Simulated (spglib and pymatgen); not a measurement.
**Be$_{12}$Pd: a form to analyse**

Space group I4/mmm (No. 139); a = 7.2732 Å, b = 7.2732 Å, c = 4.1822 Å, α = 90.00°, β = 90.00°, γ = 90.00°

| atom | site | symmetry | x | y | z |
|---|---|---|---|---|---|
| Be | 8f | ..2/m | 0.2500 | 0.2500 | 0.2500 |
| Be | 8i | m2m. | 0.0000 | 0.3482 | 0.0000 |
| Be | 8j | m2m. | 0.0000 | 0.2255 | 0.5000 |
| Pd | 2a | 4/mmm | 0.0000 | 0.0000 | 0.0000 |

**Question.** Which reflections appear in the electron diffraction pattern down [010]?

**Answer.** one of each Friedel pair, out to 0.82 1/Å (kinematic intensities, thin crystal, no double diffraction; above 0.5 % of the strongest):

```tsv
hkl	g (1/Å)	d (Å)	I (%)
200	0.275	3.637	2.8
101	0.276	3.626	13
1 0 -1	0.276	3.626	13
301	0.477	2.097	52
3 0 -1	0.477	2.097	52
002	0.478	2.091	69
400	0.550	1.818	100
202	0.552	1.813	65
2 0 -2	0.552	1.813	65
501	0.728	1.374	6.4
5 0 -1	0.728	1.374	6.4
402	0.729	1.372	10
4 0 -2	0.729	1.372	10
103	0.730	1.369	6.5
1 0 -3	0.730	1.369	6.5
600	0.825	1.212	8.7
```

Structure: Materials Project mp-12666, relaxed with DFT. Worked out with spglib and pymatgen to 0.01 Å.
